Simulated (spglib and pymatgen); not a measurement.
Film: CrCdF6, R-3, hexagonal axes (No. 148), a = b = 5.0855 Å, c = 14.1129 Å, α = β = 90.00°, γ = 120.00°.

Substrate: MgO, Fm-3m (No. 225), a = b = c = 4.1940 Å, α = β = γ = 90.00°; face (110).

Question: How well do low-index faces of CrCdF6 match MgO (110)? Give a small common cell within about 3 % in length and 1 % in angle.

Answer: Several could match; the one computed here: lattice matching after Zur and McGill, cells up to 250 Å², about 3 % in length and 1 % in angle, strain as put on the film; geometry alone, chemistry at the interface ignored.

```csv
film face,film meshes,substrate meshes,area (Å²),side 1 (Å),side 2 (Å),angle (°),strain 1 (%),strain 2 (%)
(001),8,15,186.6,5.14,36.32,90.0,+1.0,+3.1
(100),1,6,74.6,5.14,14.53,90.0,+1.0,+2.9
(110),4,13,161.7,9.84,17.04,74.8,-0.2,-2.3
(012),4,9,111.9,5.14,21.79,90.0,+1.0,-1.8
```

MgO: The structure is the DFT-relaxed one (GGA, GGA+U or r2SCAN) of Materials Project entry mp-1265.

The structure is the DFT-relaxed one (GGA, GGA+U or r2SCAN) of Materials Project entry mp-559161. (spglib and pymatgen; tolerance 0.01 Å.)
